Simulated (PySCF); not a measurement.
PySCF 2.14.0, unrestricted TPSSH/def2-svp, df: CC(O)=C[C]=O, charge 0, multiplicity 2, 11 atoms. The geometry is a generated start, not checked to be a minimum at this level.

```json
{
 "task": "energy",
 "method": "tpssh",
 "basis": "def2-svp",
 "two_electron_scheme": "density fitting",
 "mol.max_memory": "3000 MB",
 "mf.max_cycle": "100",
 "mf.conv_tol": "1e-09 (default)",
 "mf.grids.level": "3 (default)",
 "basis_functions": "109",
 "grid_points": "133680"
}
```

```xyz
11

C     -1.6264    -0.1984     0.0111
C     -0.1425    -0.2980    -0.0221
O      0.3325    -1.4816    -0.5306
C      0.7036     0.7819     0.2709
C      2.0177     0.8046     0.0865
O      3.1905     0.7539     0.0062
H     -2.0403    -1.1979     0.1240
H     -1.9569     0.4281     0.8368
H     -2.0214     0.2228    -0.9174
H      1.2951    -1.5038    -0.5016
H      0.2479     1.6884     0.6363
```

Charge 0 and multiplicity 2 are set for this test and not shown to be the ground state.

With the defaults (mf.DIIS = CDIIS, mf.level_shift = 0, mf.diis = true, mf.diis_space = 8, mf.diis_damp = 0, mf.damp = 0, mf.diis_start_cycle = 1, mf.init_guess = minao) it converges in 19 Fock builds. One run each on 2 threads, 1 BLAS thread, with these changes:
- mf.damp = 0.7, mf.diis_start_cycle = 8
- mf.init_guess = sap
- mf.diis = false
- mf.level_shift = 1 Hartree
- mf.diis = false, mf.damp = 0.7, mf.diis_start_cycle = 999
- mf.diis_space = 12
- mf.DIIS = ADIIS
- mf.DIIS = EDIIS
- mf.diis_damp = 0.3

Q: Name the settings that don't reach the solution of the defaults.

A: No convergence: mf.DIIS = EDIIS; mf.level_shift = 1 Hartree; mf.diis = false (the run ends without SCF convergence in 100 cycles). The rest reach the solution of the defaults.

```json
[
 {"setting": "mf.diis_space = 12", "Fock builds": "18", "end": "same solution"},
 {"setting": "the defaults", "Fock builds": "19", "end": "same solution"},
 {"setting": "mf.diis_damp = 0.3", "Fock builds": "19", "end": "same solution"},
 {"setting": "mf.init_guess = sap", "Fock builds": "21", "end": "same solution"},
 {"setting": "mf.damp = 0.7, mf.diis_start_cycle = 8", "Fock builds": "21", "end": "same solution"},
 {"setting": "mf.DIIS = ADIIS", "Fock builds": "31", "end": "same solution"},
 {"setting": "mf.diis = false, mf.damp = 0.7, mf.diis_start_cycle = 999", "Fock builds": "54", "end": "same solution"},
 {"setting": "mf.DIIS = EDIIS", "Fock builds": "101", "end": "no convergence"},
 {"setting": "mf.level_shift = 1 Hartree", "Fock builds": "101", "end": "no convergence"},
 {"setting": "mf.diis = false", "Fock builds": "101", "end": "no convergence"}
]
```
